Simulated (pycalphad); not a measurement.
An equivalent pycalphad script:

```python
from pycalphad import Database, equilibrium, calculate, variables as v
import numpy as np
db = Database('COST507.tdb')
comps = ['CR', 'MG', 'VA']
phases = ['BCC_A2', 'HCP_A3', 'LIQUID']
eq = equilibrium(db, comps, phases, {v.X('MG'): 0.0144, v.T: np.arange(1650, 349, -50), v.P: 101325, v.N: 1}, output=['HM', 'SM'])
```

All values are pycalphad results on the COST 507 light-alloy database (1999) (1 atm), not direct measurements. No gas phase is included, though pure Mg would boil below 1377 °C. The database dates from 1999; later assessments differ in places, in temperatures and in the compounds included. Amounts are mole fractions of atoms. Diffusion is slow at the low end, where real alloys seldom reach equilibrium.

Results at three of the temperatures:

```
T = 1450.00 K, P = 101325 Pa, N = 1 mol of atoms
G = -65230 J/mol, H = 35505 J/mol, S = 69.47 J/(mol K)  (SER reference)
chemical potentials (J/mol): Cr -64950, Mg -84357
phase             fraction      x(Cr)      x(Mg)
BCC_A2              0.9856     1.0000   4.38e-05
LIQUID              0.0144   0.000585     0.9994
```

```
T = 1400.00 K, P = 101325 Pa, N = 1 mol of atoms
G = -61791 J/mol, H = 33540 J/mol, S = 68.09 J/(mol K)  (SER reference)
chemical potentials (J/mol): Cr -61525, Mg -79948
phase             fraction      x(Cr)      x(Mg)
BCC_A2              0.9856     1.0000   4.46e-05
LIQUID              0.0144   0.000426     0.9996
```

```
T = 650.00 K, P = 101325 Pa, N = 1 mol of atoms
G = -19258 J/mol, H = 9078 J/mol, S = 43.59 J/(mol K)  (SER reference)
chemical potentials (J/mol): Cr -19170, Mg -25274
phase             fraction      x(Cr)      x(Mg)
BCC_A2              0.9856     1.0000   4.81e-05
HCP_A3              0.0144   2.92e-05     1.0000
```

Changes of the phase set, refined by bisection:

| T (°C) | phases above | phases below |
|---|---|---|
| 649.8 | bcc + liquid | bcc + hcp |

BCC_A2 is bcc; HCP_A3 is hcp.
